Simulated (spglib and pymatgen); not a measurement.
Simulated powder pattern, Cu Kα1, λ = 1.54056 Å (kinematic, ideal powder, no thermal factors, no anomalous dispersion; the 14 strongest lines at most, above 1 %, up to 2θ = 90°):

```json
[
 {"2θ (°)": "27.10", "I/Imax (%)": "12"},
 {"2θ (°)": "30.97", "I/Imax (%)": "50"},
 {"2θ (°)": "31.12", "I/Imax (%)": "98"},
 {"2θ (°)": "38.66", "I/Imax (%)": "17"},
 {"2θ (°)": "39.21", "I/Imax (%)": "38"},
 {"2θ (°)": "40.97", "I/Imax (%)": "46"},
 {"2θ (°)": "41.08", "I/Imax (%)": "100"},
 {"2θ (°)": "47.67", "I/Imax (%)": "55"},
 {"2θ (°)": "47.98", "I/Imax (%)": "37"},
 {"2θ (°)": "48.25", "I/Imax (%)": "18"},
 {"2θ (°)": "58.21", "I/Imax (%)": "16"},
 {"2θ (°)": "64.88", "I/Imax (%)": "22"},
 {"2θ (°)": "79.83", "I/Imax (%)": "20"},
 {"2θ (°)": "84.69", "I/Imax (%)": "12"}
]
```

### Question
Pick the candidate that matches the pattern.
(A) Sb2S3, Pnma (No. 62), a = 11.8001 Å, b = 3.8447 Å, c = 11.3671 Å, α = β = γ = 90.00°
(B) Sb7Mo3, Im-3m (No. 229), a = b = c = 9.6208 Å, α = β = γ = 90.00°
(C) SbRu, Pnma (No. 62), a = 5.8976 Å, b = 3.7892 Å, c = 6.6166 Å, α = β = γ = 90.00°
(D) B3Ru7, P6₃mc (No. 186), a = b = 7.4688 Å, c = 4.7096 Å, α = β = 90.00°, γ = 120.00°

### Answer
C, SbRu, Pnma (No. 62), a = 5.8976 Å, b = 3.7892 Å, c = 6.6166 Å, α = β = γ = 90.00°

Other candidates: Sb2S3, DFT-relaxed, Materials Project mp-2809; B3Ru7, DFT-relaxed, Materials Project mp-17535; Sb7Mo3, DFT-relaxed, Materials Project mp-1521.

Structure: Materials Project mp-7565, relaxed with DFT. Worked out with spglib and pymatgen to 0.01 Å.
